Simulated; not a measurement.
Bond stretch in AsH, triplet.

Methods: UCCSDT(Q) = CCSDT(Q) on UHF/cc-pVTZ, cores with 3d frozen; CASSCF(6,5)/cc-pVTZ; UMP2 = MP2 on UHF/cc-pVTZ, cores with 3d frozen run with an electronic-structure code; FCI = full CI/cc-pVTZ, cores with 3d frozen.

Energies relative to the lowest point of each curve near equilibrium, in kJ/mol:

| R / Å | UCCSDT(Q) | CASSCF(6,5) | UMP2 |
|---|---|---|---|
| 1.22 | 139.3 | 143.1 | 134.9 |
| 1.37 | 29.5 | 31.9 | 26.8 |
| 1.46 | 5.3 | 6.5 | 4.0 |
| 1.61 | 3.9 | 2.3 | 5.6 |
| 1.90 | 62.7 | 53.7 | 74.5 |
| 2.08 | 109.7 | 95.3 | 138.6 |
| 2.32 | 166.5 | 144.5 | 194.6 |
| 2.52 | 203.2 | 175.2 | 218.3 |
| 2.74 | 231.1 | 197.3 | 232.1 |
| 3.02 | 251.1 | 212.2 | 240.7 |
| 3.42 | 262.5 | 220.3 | 245.4 |
| 4.58 | 267.0 | 223.8 | 247.8 |

**Question.** Predict the corresponding FCI column.

**Answer.** 1.22: 139.3; 1.37: 29.5; 1.46: 5.3; 1.61: 3.9; 1.90: 62.7; 2.08: 109.7; 2.32: 166.4; 2.52: 203.2; 2.74: 231.1; 3.02: 251.5; 3.42: 263.0; 4.58: 268.3 (kJ/mol).

The unrestricted determinant behind UCCSDT(Q), UMP2 is spin-contaminated at 2.08 to 6.25 Å (<S²> up to 3.0, against 2.00 for a pure triplet).
